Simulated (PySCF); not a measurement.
Gas-phase reaction: MgH + HF = MgH2 + F

Method: PySCF energies (xtb for GFN2) plus ideal-gas RRHO corrections (1 bar). † marks an energy on the PBE0/def2-TZVP geometry and frequencies; other levels use their own. MP2 and CCSD(T) freeze the core. Open shells (unrestricted): MgH (multiplicity 2), F (multiplicity 2, electronic degeneracy 6); the rest are closed-shell singlets. GFN2 has no spin-polarisation term. Spin-orbit splitting is ignored; it lowers the true energy and changes the entropy of F. B3LYP is the form with VWN-RPA correlation. For Mg the outer core is correlated in a valence basis, which is rough. MgH2: computed as isolated molecules; such fragments, hydroxides, amides, oligomers or adducts are transient or little studied in the gas. MP2 isn't extrapolated to the basis-set limit; its ΔH°(298 K) is 268.2 kJ in def2-SVP and 299.8 kJ in def2-TZVPP. CCSD(T) isn't extrapolated to the basis-set limit; its ΔH°(298 K) is 239.4 kJ in def2-SVP and 265.6 kJ in def2-TZVPP. The harmonic model lacks anharmonicity and excited electronic states, which grow with temperature; levels with a mode under 35 cm⁻¹ are left out.

```tsv
level	ΔE electronic, kJ	ΔH°(298 K), kJ	ΔS°(298 K), J/K	ΔG°(800 K), kJ
B3LYP/def2-TZVP†	271	261	-12	269
CCSD(T)/def2-SVP†	249	239	-12	247
GFN2-xTB	95	85	-8	90
HF/def2-TZVP†	182	172	-12	180
M06-2X/def2-TZVP†	291	281	-12	288
MP2/def2-SVP†	278	268	-12	276
PBE/def2-SVP	279	271	-13	279
PBE0/def2-TZVP	279	269	-12	276
r2SCAN/def2-TZVP†	279	269	-12	277
LDA/def2-TZVP†	354	344	-12	352
```
ΔH° is lowest at GFN2-xTB and highest at LDA/def2-TZVP†. No reference value is set beside these.
